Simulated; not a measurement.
Input and output of a self-consistent single point for a (110) slab of InN (cut from a parent of space group no. 216; 12 atoms in the cell) (unnamed code).

Level of theory: LDA (PW92), default PAW files made with PBE (plane waves; the unnamed code).

```
InN
1.0
    4.95510     0.00000     0.00000
    0.00000     3.50379     0.00000
    0.00000     0.00000    22.75949
In N
6 6
Cartesian
  0.00000   2.62784   8.75189
  2.47755   0.87595   7.00000
  0.00000   2.62784  12.25571
  2.47755   0.87595  10.50378
  0.00000   2.62784  15.75949
  2.47755   0.87595  14.00760
  1.23877   2.62784   7.00000
  3.71632   0.87595   8.75189
  1.23877   2.62784  10.50378
  3.71632   0.87595  12.25571
  1.23877   2.62784  14.00760
  3.71632   0.87595  15.75949
```

Reference input (self-consistent single point, DFT, LDA (PW92), plane waves, default PAW files made with PBE): basis.ecutwfc = 420 eV; kpoints.mp_grid.grid = 3 4 1; hamiltonian.xc = lda; hamiltonian.pseudopotentials = {kind: paw} (the program's default PAW files); scf.occupations.method = fermi_dirac; scf.occupations.width = 0.02 eV. This run's input differs from it in these lines:

Input for the unnamed code:
```diff
@@ -20,3 +20,3 @@
 basis:
-  ecutwfc: 420.0 eV
+  ecutwfc: 505.0 eV
 kpoints:
```

Output, abridged:

```
SCF iter   1: F=—  HF=-34982.136205 eV  |F-HF|=—  |Δ(HF+E_count)|=         —  Δρ=1.13e-2  dr2=5.38e-1  ethr=1.77e-3  ⟨swp⟩=7.2  Hψ=1788  notcnv=0  defer=4
all-band conjugate gradients solve this SCF's bands
preconditioner: auto → LDOS
SCF iter   2: F=—  HF=-34982.180809 eV  |F-HF|=—  |Δ(HF+E_count)|=   4.46e-2  Δρ=1.31e-2  dr2=7.10e-1  ethr=4.99e-4  ⟨swp⟩=3.2  Hψ=858  notcnv=0  defer=33
   [... lines left out ...]
SCF iter   6: F=—  HF=-34982.003213 eV  |F-HF|=—  |Δ(HF+E_count)|=   1.64e-5  Δρ=4.67e-5  dr2=9.37e-6  ethr=1.58e-7  ⟨swp⟩=2.5  Hψ=592  notcnv=0  defer=33
SCF iter   7: F=—  HF=-34982.002996 eV  |F-HF|=—  |Δ(HF+E_count)|=   2.16e-4  Δρ=2.46e-5  dr2=2.70e-6  ethr=8.68e-9  ⟨swp⟩=2.0  Hψ=637  notcnv=0  defer=33
SCF iter   8: F=—  HF=-34982.002997 eV  |F-HF|=—  |Δ(HF+E_count)|=   7.12e-8  Δρ=1.25e-5  dr2=8.75e-7  ethr=2.50e-9  ⟨swp⟩=2.0  Hψ=615  notcnv=0  defer=33
SCF iter   9: F=-34982.002997 eV  HF=-34982.002997 eV  |F-HF|=6.69e-9  |Δ(HF+E_count)|=   5.09e-8  Δρ=2.88e-6  dr2=3.94e-8  ethr=9.26e-11  ⟨swp⟩=14.3  Hψ=2021  notcnv=0
SCF 1 converged in 9 iterations: F = -34982.002997 eV  dr2 = 3.94e-8
Free energy (F): -34982.002997 eV
Internal energy: -34982.002691 eV  (E = F + TS)
E sigma→0 (E₀):  -34982.002844 eV
Entropy (-TS):   -0.000305 eV (-0.025 meV/atom)
Fermi energy:    1.673208 eV
--- Forces (eV/Å), atoms counted from 1 ---
  atom   1  In     0.29095111     0.00000000    -0.36436632
  atom   2  In    -1.76141104    -0.00000000     0.96898819
  atom   3  In    -0.13668236     0.00000000    -0.05053413
  atom   4  In    -0.13668236     0.00000000     0.05053413
  atom   5  In    -1.76141104    -0.00000000    -0.96898819
  atom   6  In     0.29095111     0.00000000     0.36436632
  atom   7  N      1.15016055     0.00000000    -0.33620676
  atom   8  N      0.40058579     0.00000000    -0.33301572
   [... lines left out ...]
  atom  12  N      1.15016055     0.00000000     0.33620676
--- Stress (GPa, compression-positive) ---
       -2.698585       0.000000       0.000000
        0.000000      -1.942138       0.000000
        0.000000       0.000000      -0.965502
  P = ⅓ Tr σ = -1.8687 GPa (-18.687 kbar)
  The stress holds the Pulay correction. Without it, at fixed plane waves, as pw.x and ABINIT print it: P = -1.8779 GPa
```

The run converged in 9 iterations. Against the reference run the free energy goes down by 4.4 meV/atom, the largest force moves little (2.009 to 2.010 eV/Å) and the gap on the mesh stays at 0.200 eV.

The starting cell has typed, rounded lattice constants, without a prior relaxation at this level. The slab is cut from that crystal, and its faces are unrelaxed. Its lattice was rescaled by up to half a per cent. Spin polarisation is off, though cut faces can carry moments; a gap of a slab can lie between surface states. Forces in this geometry exceed 1 eV/Å.
